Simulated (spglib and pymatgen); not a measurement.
Simulated powder pattern, Cu Kα, λ = 1.54184 Å (kinematic, ideal powder, no thermal factors, no anomalous dispersion; the 14 strongest lines at most, above 1 %, up to 2θ = 90°):

```csv
2θ (°),I/Imax (%)
23.41,6.0
34.19,52
35.03,9.3
35.63,100
44.27,51
47.40,10
49.76,21
57.10,24
57.66,8.5
63.22,15
64.39,16
68.77,16
74.97,5.3
75.82,21
```

Which structure gives this pattern?
A. Er(GeRh)2, I4/mmm (No. 139), a = b = 4.0924 Å, c = 10.2466 Å, α = β = γ = 90.00°
B. CeGe3Rh, I4mm (No. 107), a = b = 4.4036 Å, c = 10.0527 Å, α = β = γ = 90.00°
C. ErGeRh, Pnma (No. 62), a = 6.8435 Å, b = 4.2648 Å, c = 7.4936 Å, α = β = γ = 90.00°
D. Ca(GeRh)2, I4/mmm (No. 139), a = b = 4.1465 Å, c = 10.4114 Å, α = β = γ = 90.00°

A, Er(GeRh)2, I4/mmm (No. 139), a = b = 4.0924 Å, c = 10.2466 Å, α = β = γ = 90.00°

Other candidates: Ca(GeRh)2, DFT-relaxed, Materials Project mp-16261; ErGeRh, DFT-relaxed, Materials Project mp-20043; CeGe3Rh, DFT-relaxed, Materials Project mp-13121.

Structure: Materials Project mp-570680, relaxed with DFT. By spglib and pymatgen, symprec 0.01 Å.
